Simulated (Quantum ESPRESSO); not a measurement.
# ZnCo: energy over the lowest against total spin moment, fitted and tested on a withheld row

System: ZnCo, 1 Zn and 1 Co in the cell, space group P-6m2. Cell as run: a = 2.607, b = 2.607, c = 4.172 Å, angles 90.0, 90.0, 120.0°, 2 atoms. From the study “Fixed-spin-moment curve of ZnCo”.

Method: PBE; plane waves with GBRV 1.5 PBE potentials (Quantum ESPRESSO 7.5). Settings shared by all rows: cutoff 544.23 eV, 12×12×12 k-mesh, fermi-dirac occupations, smearing width 0.136 eV. The cell holds one seeded atom, so opposed orders, which may lie lower, cannot form in it.

The table, with one value held back:

| total spin moment (μB a cell) | energy over the lowest (meV a cell) |
| --- | --- |
| 0 | 110.9 |
| 0.199 | 106.5 |
| 0.398 | 94.4 |
| 0.597 | 76.3 |
| 0.796 | 54.3 |
| 0.994 | 31.0 |
| 1.193 | 10.1 |
| 1.389 | 0.0 |
| 1.392 | 0.0 |
| 1.591 | 14.5 |
| 1.79 | ? |
| 1.989 | 136.0 |

Choose a law, fit it, and give the withheld energy over the lowest (total spin moment = 1.79 μB a cell).

**Law.** Time reversal makes the energy at fixed moment even in the moment, so it is expanded as a Landau series in M². In symbols, E = c0 + c2 M² + c4 M⁴ + c6 M⁶, with energy over the lowest in meV a cell.

**Fit.** Least squares on 11 rows gives c0 = 111.036, c2 = -106.385, c4 = 23.16 and c6 = 1.3503.

| total spin moment (μB a cell) | computed | fit | computed − fit |
| --- | --- | --- | --- |
| 0 | 110.9 | 111.04 | -0.14 |
| 0.199 | 106.5 | 106.86 | -0.36 |
| 0.398 | 94.4 | 94.77 | -0.37 |
| 0.597 | 76.3 | 76.12 | 0.18 |
| 0.796 | 54.3 | 53.27 | 1.03 |
| 0.994 | 31.0 | 29.84 | 1.16 |
| 1.193 | 10.1 | 10.43 | -0.33 |
| 1.389 | 0.0 | 1.69 | -1.69 |
| 1.392 | 0.0 | 1.68 | -1.68 |
| 1.591 | 14.5 | 12.04 | 2.46 |
| 1.989 | 136.0 | 136.25 | -0.25 |

The fit has a minimum at M = 1.4 μB a cell. Its quadratic term is negative, which makes M = 0 a maximum of the fitted curve.

**Prediction.** At total spin moment = 1.79 μB a cell the law predicts 52.35 meV a cell. The computed value is 58.4 meV a cell, 6.05 above the prediction (11.6 % of it). The row lies between fitted rows, so this is an interpolation. The miss is 5.2 times the rms residual of the fit, 1.15.

So the prediction fails: the law follows the fitted rows but not this one.

Wall times in the study that this comes from, which may hold more runs than are used here (Quantum ESPRESSO, whole script, PBE, spin-polarised, ZnCo, 2 atoms, k-mesh 12×12×12, cutoff 544.2 eV): 12 runs, 29 to 33 s each, on 2 MPI ranks of Arm Neoverse V2, shared host.

[Hosts, paths, dates, database ids (printed as entryN), source tags and the programs' standing remarks are cut or masked in the printed files.]

[Where a cell is said to come from a database of computed structures, the database is the Materials Project.]
